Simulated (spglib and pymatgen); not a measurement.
Space group Pnma (No. 62); a = 5.861 Å, b = 5.289 Å, c = 6.346 Å, α = 90.00°, β = 90.00°, γ = 90.00°

```csv
atom,site,symmetry,x,y,z
Ho,4c,.m.,0.0098,0.2500,0.6654
B,8d,1,0.3621,0.0823,0.4611
Os,4c,.m.,0.1766,0.2500,0.1803
```

### Question
List the strongest reflections for Co Kα radiation (λ = 1.79026 Å).

### Answer
Simulated powder pattern, Co Kα, λ = 1.79026 Å (kinematic, ideal powder, no thermal factors, no anomalous dispersion; the 30 strongest lines at most, above 1 %, up to 2θ = 90°):

| 2θ (°) | d (Å) | I/Imax (%) | hkl |
|---|---|---|---|
| 24.00 | 4.306 | 4.7 | (101) |
| 25.46 | 4.063 | 3.5 | (011) |
| 31.10 | 3.339 | 15 | (111) |
| 32.77 | 3.173 | 32 | (002) |
| 37.42 | 2.790 | 23 | (102) |
| 39.32 | 2.660 | 15 | (201) |
| 39.57 | 2.644 | 67 | (020) |
| 40.88 | 2.563 | 28 | (210) |
| 42.53 | 2.468 | 82 | (112) |
| 44.25 | 2.377 | 100 | (211) |
| 46.81 | 2.253 | 3.9 | (121) |
| 52.29 | 2.031 | 23 | (022) |
| 53.35 | 1.994 | 13 | (212) |
| 53.47 | 1.990 | 3.9 | (103) |
| 55.60 | 1.919 | 18 | (122) |
| 57.01 | 1.876 | 12 | (221) |
| 57.29 | 1.867 | 12 | (301) |
| 57.46 | 1.862 | 20 | (113) |
| 71.54 | 1.531 | 7.4 | (104) |
| 71.87 | 1.525 | 10 | (321) |
| 72.68 | 1.511 | 7.1 | (230) |
| 73.83 | 1.490 | 16 | (132) |
| 74.96 | 1.471 | 18 | (114) |
| 75.05 | 1.470 | 23 | (231) |
| 77.17 | 1.435 | 20 | (303) |
| 77.66 | 1.428 | 7.0 | (401) |
| 81.00 | 1.378 | 11 | (411) |
| 84.98 | 1.325 | 8.6 | (124) |
| 85.22 | 1.322 | 8.6 | (040) |
| 85.43 | 1.320 | 6.2 | (133) |

Coordinates from mp-1189925 of the Materials Project (computed, not measured). Analysis: spglib and pymatgen, 0.01 Å.
